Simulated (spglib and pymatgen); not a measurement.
## RbAlBr4 structure problem

```
CELL_PARAMETERS angstrom
     11.82818     0.00000     0.00000
      0.00000     7.53004     0.00000
      0.00000     0.00000     9.87716
ATOMIC_POSITIONS crystal
  Rb 0.18095 0.25000 0.66520
  Rb 0.81905 0.75000 0.33480
  Rb 0.31905 0.75000 0.16520
  Rb 0.68095 0.25000 0.83480
  Al 0.06219 0.25000 0.19046
  Al 0.93781 0.75000 0.80954
  Al 0.43781 0.75000 0.69046
  Al 0.56219 0.25000 0.30954
  Br 0.38580 0.25000 0.40610
  Br 0.61420 0.75000 0.59390
  Br 0.11420 0.75000 0.90610
  Br 0.88580 0.25000 0.09390
  Br 0.20658 0.25000 0.03467
  Br 0.79342 0.75000 0.96533
  Br 0.29342 0.75000 0.53467
  Br 0.70658 0.25000 0.46533
  Br 0.08066 0.00155 0.32693
  Br 0.91934 0.99845 0.67307
  Br 0.41934 0.99845 0.82693
  Br 0.58066 0.00155 0.17307
  Br 0.58066 0.49845 0.17307
  Br 0.41934 0.50155 0.82693
  Br 0.91934 0.50155 0.67307
  Br 0.08066 0.49845 0.32693
```

Task: Give the reciprocal lattice vectors (with 2π) and the volume of the Brillouin zone.

Result: rows in 1/Å:
```
0.5312  0.0000  0.0000
0.0000  0.8344  0.0000
0.0000  0.0000  0.6361
```

Zone volume 0.2820 Å⁻³.

Task: Reduce the Γ-centred 4×6×5 Monkhorst–Pack mesh by symmetry and time reversal: how many points are left?

Result: 36 of 120.

The structure is the DFT-relaxed one (GGA, GGA+U or r2SCAN) of Materials Project entry mp-1209467. (spglib and pymatgen; tolerance 0.01 Å.)
